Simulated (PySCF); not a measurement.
Gas-phase reaction: GaI3 + 2 GaBr → Br2 + 3 GaI

Energies from PySCF (xtb for GFN2), thermal terms from the rigid-rotor harmonic-oscillator model, ideal gas at 1 bar. † marks an energy on the PBE0/def2-TZVP geometry and frequencies; other levels use their own. MP2 freezes the core. All species are closed-shell singlets. I: scalar-relativistic def2 core potential, no spin-orbit coupling. Br, Ga: all electrons, no relativistic terms. MP2 isn't extrapolated to the basis-set limit.

```json
[
 {"level": "GFN2-xTB", "ΔH°(298 K), kJ": "…"},
 {"level": "MP2/def2-SVP†", "ΔH°(298 K), kJ": "…"},
 {"level": "PBE/def2-SVP", "ΔH°(298 K), kJ": "311"},
 {"level": "PBE0/def2-QZVP†", "ΔH°(298 K), kJ": "329"},
 {"level": "PBE0/def2-TZVP", "ΔH°(298 K), kJ": "334"}
]
```

### Question
Some entries are withheld; supply them.

### Answer

- GFN2-xTB, ΔH°(298 K), kJ: 288
- MP2/def2-SVP†, ΔH°(298 K), kJ: 391
